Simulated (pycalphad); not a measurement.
All values are pycalphad results on the COST 507 light-alloy database (1999) (1 atm), not direct measurements. These are 1990s assessments: newer ones move some temperatures and phases. Diffusion is slow at the low end, where real alloys seldom reach equilibrium.

**Mg-31.23Cu (wt.%): equilibrium cooling sequence**

```
T (°C)  phases above  phases below
------  ------------  ------------
503.2         liquid  hcp + liquid
486.6   hcp + liquid   CUMG2 + hcp
```

Changes were sought between steps of 20 K, so a narrower field can be missed.

Database names, with the compositions (at.%) that they take in these runs: CUMG2: Mg 67 Cu 33.
